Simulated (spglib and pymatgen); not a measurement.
```cif
data_F36Ga6Li6Rb12
_chemical_formula_sum 'Rb12 Li6 Ga6 F36'
_space_group_name_H-M_alt 'R-3m :H'
_space_group_IT_number 166
_space_group_name_Hall '-R 3 2"'
_cell_length_a 5.96682
_cell_length_b 5.96682
_cell_length_c 29.03645
_cell_angle_alpha 90.000
_cell_angle_beta 90.000
_cell_angle_gamma 120.000
loop_
_atom_site_label
_atom_site_type_symbol
_atom_site_symmetry_multiplicity
_atom_site_Wyckoff_symbol
_atom_site_fract_x
_atom_site_fract_y
_atom_site_fract_z
_atom_site_occupancy
Rb1 Rb 6 c 0.00000 0.00000 0.28288 1
Rb2 Rb 6 c 0.00000 0.00000 0.12757 1
Li1 Li 6 c 0.00000 0.00000 0.40405 1
Ga1 Ga 3 b 0.00000 0.00000 0.50000 1
Ga2 Ga 3 a 0.00000 0.00000 0.00000 1
F1 F 18 h 0.15521 0.31043 0.03796 1
F2 F 18 h 0.03875 0.51938 0.12611 1
```

Problem. Treat the ions as point charges Rb +1, Li +1, Ga +3, F -1: what are the Madelung potentials and the lattice sum per formula unit?

Solution. Ewald energy -96.11 eV per Rb2LiGaF6 (-9273 kJ/mol). Potentials: Rb (6c at 0.000, 0.000, 0.283) -9.48 V, Rb (6c at 0.000, 0.000, 0.128) -9.05 V, Li (6c) -12.86 V, Ga (3b) -29.59 V, Ga (3a) -29.93 V, F (18h at 0.155, 0.310, 0.038) 11.91 V, F (18h at 0.039, 0.519, 0.126) 11.94 V (zero of potential: the cell average). This is the point-charge term alone, without repulsion, polarisation or covalency.

The structure is the DFT-relaxed one (GGA, GGA+U or r2SCAN) of Materials Project entry mp-14638. (spglib and pymatgen; tolerance 0.01 Å.)
